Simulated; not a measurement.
H$_{4}$Si$_{2}$, charge -1, doublet, at the geometry of the source list (a state made from the parent by changing its charge; the spin is typed, not shown lowest) (a gas-phase anion, which may not be bound at this level); CCSD/STO-3G.

The input:
Input for the program:
```yaml
crystal:
  periodic: [false, false, false]
  atoms:
    - {symbol: Si, position_ang: [-1.08440000, -0.03840000, -0.00870000]}
    - {symbol: Si, position_ang: [1.08440000, 0.03840000, 0.00870000]}
    - {symbol: H, position_ang: [-1.95470000, 1.12440000, -0.08410000]}
    - {symbol: H, position_ang: [-1.87120000, -1.26040000, 0.04670000]}
    - {symbol: H, position_ang: [1.95470000, -1.12440000, 0.08400000]}
    - {symbol: H, position_ang: [1.87120000, 1.26040000, -0.04670000]}
basis:
  gaussian:
    orbitals: STO-3G
total_charge: -1
magnetization: {spin_polarized: true, initial_magnetization: 1}
correlation: {method: ccsd}
```

What the program printed (banner, timings and long lists left out):

```
Functional definition: HF
240 factors; integrals over basis functions are off by at most 2.8e-5 eV
mean field evaluation 1: about -15596.2530 eV, gradient 5.2e0 eV
mean field evaluation 2: about -15596.2698 eV, gradient 5.2e0 eV
mean field evaluation 4: about -15596.5804 eV, gradient 4.4e-1 eV
mean field evaluation 8: about -15596.5853 eV, gradient 8.3e-7 eV
mean field evaluation 16: about -15593.3096 eV, gradient 2.5e-1 eV
mean field evaluation 32: about -15593.3066 eV, gradient 1.4e-2 eV
mean field -15596.58527684 eV, -573.1639371788 hartree, gradient 2.4e-6 eV, S^2 0.758647; 1 other end points of the search recorded, 0 dependent functions left out
determinant -15596.58527684 eV, -573.1639371788 hartree, with singles and doubles -15599.26431745 eV, -573.2623901051 hartree
determinant -15593.30664369 eV, -573.0434496327 hartree, with singles and doubles -15597.13189706 eV, -573.1840251013 hartree
10 core orbitals not correlated
reference -15596.58527684 eV, -573.1639371788 hartree; 7, 6 occupied and 5, 6 virtual orbitals, 240 factors
second order -1.83610427 eV of doubles, -0.00000000 eV of singles
cycle   1  -2.36145785 eV  change   -5.6e-1 eV  update   6.6e-2
cycle   2  -2.66697662 eV  change   -3.1e-1 eV  update   2.7e-2
cycle   3  -2.67613520 eV  change   -9.2e-3 eV  update   5.7e-3
cycle   4  -2.67950686 eV  change   -3.4e-3 eV  update   1.7e-3
cycle   5  -2.67904061 eV  change    4.7e-4 eV  update   4.0e-4
cycle   6  -2.67872401 eV  change    3.2e-4 eV  update   1.2e-4
cycle   7  -2.67887655 eV  change   -1.5e-4 eV  update   4.1e-5
cycle   8  -2.67888279 eV  change   -6.2e-6 eV  update   1.3e-5
WARN: these amplitudes may be one of several solutions (largest doubles amplitude 0.08, level shift 0.47 eV)
Total energy: -15599.26415963 eV, -573.2623843055 hartree
```
